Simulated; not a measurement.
## A self-consistent single point of Zn (P6_3/mmc, 2 atoms in the cell) with the unnamed code

Method of the run: PBEsol, PAW files made with PBE (plane waves; the unnamed code).

Input as run:

Input for the unnamed code:
```yaml
# Zn
crystal:
  lattice:
    - [2.626125, 0.000000, 0.000000]
    - [-1.313062, 2.274290, 0.000000]
    - [0.000000, 0.000000, 4.895089]
  atoms:
    - { symbol: Zn, position: [0.333333, 0.666667, 0.250000] }
    - { symbol: Zn, position: [0.666667, 0.333333, 0.750000] }
basis:
  ecutwfc: 420.0
kpoints:
  mp_grid:
    grid: [12, 12, 6]
hamiltonian:
  xc: pbesol
  pseudopotentials:
    paw: { folder: ./paw }
    kind: paw
scf:
  occupations:
    method: fermi_dirac
    width: 0.1
output:
  forces: true
  eigenvalues: true
  stress: true
```

Log, with long lists cut:

```
WARN the atoms were moved onto the symmetric positions of the space group found under crystal.symmetry.tolerance 1.0e-5 (fractional …
WARN dft: RAYON_NUM_THREADS=1 ignored (pool sized by the plan → 1); use --threads N
Pseudopotentials: kind: paw
Pseudopotential: Zn, paw, valence charge 12
Crystal: 2 atoms, lattice volume = 29.236 Å³
Basis set: ecut = 420 eV, 575 PW (Γ), exchange–correlation on 36×36×72 points (8 copies of the dense FFT grid, shifted against one another)
Bands: 16, of which v1, the nominal top of the filled ones, is band 12 counted from 1 (11 counted from 0)
Symmetry: 24 space group operations
Space group: P63/mmc (ITA 194), of the structure as read, at distance tolerance 3.1e-5 Å
k-points: 76 of 864
PAW frozen core: Zn, regenerated for the run's functional, and the local potential with it
Initial density: superposition of atomic densities (chi_scale 0.1, normalization cell)
Initial wavefunctions: pseudopotential atomic-orbital guess
Eigensolver: davidson
Functional: x = pbesol(κ = 0.804, μ = 0.12345679012345678), c = pbesol(β = 0.046)
SCF iter   1: F=—  HF=-6562.093186 eV  |F-HF|=—  |Δ(HF+E_count)|=         —  Δρ=6.61e-2  dr2=9.71e-1  ethr=3.10e-3  ⟨swp⟩=6.1  Hψ=7166  notcnv=0
all-band conjugate gradients solve this SCF's bands
preconditioner: auto → none
SCF iter   2: F=—  HF=-6561.854057 eV  |F-HF|=—  |Δ(HF+E_count)|=   2.39e-1  Δρ=2.40e-2  dr2=8.22e-2  ethr=3.10e-3  ⟨swp⟩=2.0  Hψ=2997  notcnv=0
SCF iter   3: F=—  HF=-6561.803169 eV  |F-HF|=—  |Δ(HF+E_count)|=   5.09e-2  Δρ=1.07e-2  dr2=2.40e-2  ethr=3.42e-4  ⟨swp⟩=2.0  Hψ=2932  notcnv=0
SCF iter   4: F=—  HF=-6561.800802 eV  |F-HF|=—  |Δ(HF+E_count)|=   2.37e-3  Δρ=5.09e-3  dr2=2.26e-3  ethr=1.00e-4  ⟨swp⟩=2.1  Hψ=2141  notcnv=0
SCF iter   5: F=—  HF=-6561.801695 eV  |F-HF|=—  |Δ(HF+E_count)|=   8.93e-4  Δρ=6.07e-4  dr2=3.38e-5  ethr=9.42e-6  ⟨swp⟩=2.0  Hψ=2140  notcnv=0
SCF iter   6: F=—  HF=-6561.801705 eV  |F-HF|=—  |Δ(HF+E_count)|=   9.27e-6  Δρ=6.05e-5  dr2=3.92e-7  ethr=1.41e-7  ⟨swp⟩=2.0  Hψ=2126  notcnv=0
SCF iter   7: F=-6561.801705 eV  HF=-6561.801705 eV  |F-HF|=5.67e-10  |Δ(HF+E_count)|=   5.18e-8  Δρ=3.13e-6  dr2=1.31e-9  ethr=4.17e-10  ⟨swp⟩=6.8  Hψ=6374  notcnv=0
SCF 1 converged in 7 iterations: F = -6561.801705 eV  dr2 = 1.31e-9
SCF converged after 7 iterations
Free energy (F): -6561.801705 eV
Harris-Foulkes:  -6561.801705 eV  (|F-HF|=5.67e-10)
Internal energy: -6561.783339 eV  (E = F + TS)
E sigma→0 (E₀):  -6561.792522 eV
Entropy (-TS):   -0.018366 eV (-9.183 meV/atom)
Fermi energy:    11.504590 eV
--- Per-component energies (eV) ---
  E_band       = 104.359643
  E_kinetic    = 295.997223
  E_local      = -3469.434126  (includes V_loc(G=0)·N_el)
  E_nonlocal   = 1635.322919
  E_hartree    = 1289.396273
  E_xc         = -156.590743
  E_vxc        = -104.127982  (∫ρ·V_xc dr)
  E_paw        = -3715.626228  (= ΣΔE_a)
  E_vpaw       = -832.190667  (= ΣTr[D̂ρ^β])
  E_aug_tail   = -0.000488  (compensation charges beyond the density's cutoff)
  E_ewald      = -2442.442880
  E_core_change = 1.594712  (= ΣΔE_core)
  E_smearing   = -0.018366  (= −TS)
  E_closure    = 0.000000  (closes the sum)
  Σ components = -6561.801705   (vs F -6561.801705, Δ=0.00e0)
--- Forces (eV/Å), atoms counted from 1 ---
  atom   1  Zn     0.00000000    -0.00000000     0.00000000
  atom   2  Zn    -0.00000000     0.00000000    -0.00000000
  max |Σ_I F_I| component: 1.85e-17 eV/Å
--- Stress (GPa, compression-positive) ---
       -3.992627       0.000000       0.000000
        0.000000      -3.992627       0.000000
        0.000000       0.000000       0.989903
  P = ⅓ Tr σ = -2.3318 GPa (-23.318 kbar)
  The stress holds the Pulay correction. Without it, at fixed plane waves, as pw.x and ABINIT print it: P = -2.4427 GPa
--- Band table (eV; the first three rows and the last of 76) ---
  k-point 0: bands = ["0.6680", "2.6488", "3.4271", "3.6791", "3.6791", "3.7328", "3.7328", "4.0982", "4.0982", "4.3196", "4.3196", "7.5452", "8.3782", "25.1452", "28.7770", "29.3404"]
  k-point 1: bands = ["0.8400", "2.6220", "3.4306", "3.6773", "3.6773", "3.7250", "3.7250", "4.1185", "4.1185", "4.3090", "4.3090", "5.9456", "10.3589", "22.7128", "29.5129", "29.5129"]
  k-point 2: bands = ["1.3302", "2.4744", "3.4699", "3.6775", "3.6775", "3.7063", "3.7063", "4.1688", "4.1688", "4.2775", "4.2775", "4.4743", "13.0346", "19.2937", "30.0031", "30.0031"]
  k-point 75: bands = ["3.3950", "3.3950", "3.5071", "3.5071", "3.6962", "3.6962", "3.8989", "3.8989", "4.3089", "4.3089", "12.3666", "12.3666", "13.2480", "13.2480", "13.7310", "13.7310"]
```

The run converged in 7 iterations.

The starting cell comes from a database of computed structures (which also holds hypothetical and non-ambient phases and stackings), without a prior relaxation at this level. Its lattice was rescaled by a random factor within 2.5 % of one. The unnamed code's pressure includes its estimate of the finite-basis (Pulay) stress.
